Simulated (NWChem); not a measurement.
CH₅IOSi; SMILES [SiH2](I)OC

```xyz
9

Si     1.0073    -1.0615     0.0397
I     -0.0174     1.1742     0.0021
O     -0.0602    -2.2114    -0.4665
C     -1.2810    -2.5408     0.1441
H      2.1396    -1.0752    -0.9161
H      1.4379    -1.2950     1.4486
H     -1.1480    -2.8294     1.2023
H     -1.7187    -3.3941    -0.3939
H     -1.9942    -1.6992     0.1002
```
Atoms are numbered in this order, from 1.

Program: NWChem. STO-3G and 3-21G are far too small for this property and stand as cheap habits. Geometry: optimised at PBE0/def2-SVP. def2 effective core potentials on I; no spin-orbit coupling. B3LYP is NWChem's, with the RPA form of VWN correlation. Field at 589 nm.

For level B3LYP/def2-SVP (core potentials):

```yaml
isotropic polarisability (bohr³): 63.4
anisotropy (bohr³): 29.4
```

### Question
What are these values for level B3LYP/STO-3G (all-electron, non-relativistic)?

### Answer
- isotropic polarisability (bohr³): 29.6
- anisotropy (bohr³): 25.5
